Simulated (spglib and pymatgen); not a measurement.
This cell was written in a non-standard basis with a shifted origin.

```xyz
24
Lattice="2.0692 -2.8862 7.9240 -1.6360 -8.2440 2.1822 8.6224 -8.4941 8.9280" Properties=species:S:1:pos:R:3 pbc="T T T"
Hf     5.6412    -8.7156    10.0345
Hf    10.0766   -10.9368    15.8110
Hf     8.7780    -9.1254    10.8379
Hf     1.9022    -4.8158     4.6875
Hf     2.8679    -9.7050     8.6265
Hf     6.9128   -17.0726    16.1741
Hf     4.6145   -13.8895    11.4040
Hf     2.3850    -7.2604     6.6570
Hf     6.6962   -11.5075    11.1210
Hf     3.8946    -4.5311     7.2569
Hf     7.7308   -12.9506    15.0830
Hf     7.7513   -14.2994    12.2075
Hf     0.8754    -9.9898     6.0570
Hf     3.2008    -6.6273     9.6606
Hf     3.6384   -10.7799    11.5774
Hf     5.3850   -14.9644    14.3549
Rh     8.7185   -11.4094    13.0075
Rh     4.6740   -11.6056     9.2344
Rh     9.9137   -13.4712    16.7022
Rh     9.2803   -16.6630    17.5471
Rh     5.5479   -12.4300    13.4637
Rh     4.9132    -7.4695     7.7627
Rh     6.1813    -9.2383    12.6188
Rh     8.4792   -15.5455    14.4792
```

Question: What is the symmetry of this crystal? Give space group, standard cell and sites.

Answer: Cubic, point group m-3m, Pearson symbol cF96; the primitive cell holds 24 atoms. Sites, in one of the equivalent choices of origin:

Space group Fd-3m, origin choice 1 (No. 227); a = b = c = 12.280 Å, α = β = γ = 90.00°

```tsv
atom	site	symmetry	x	y	z
Hf	16d	.-3m	0.6250	0.6250	0.6250
Hf	48f	2.mm	0.0000	0.0000	0.1862
Rh	32e	.3m	0.4032	0.4032	0.4032
```

Coordinates from mp-1190626 of the Materials Project (computed, not measured). By spglib and pymatgen, symprec 0.01 Å.
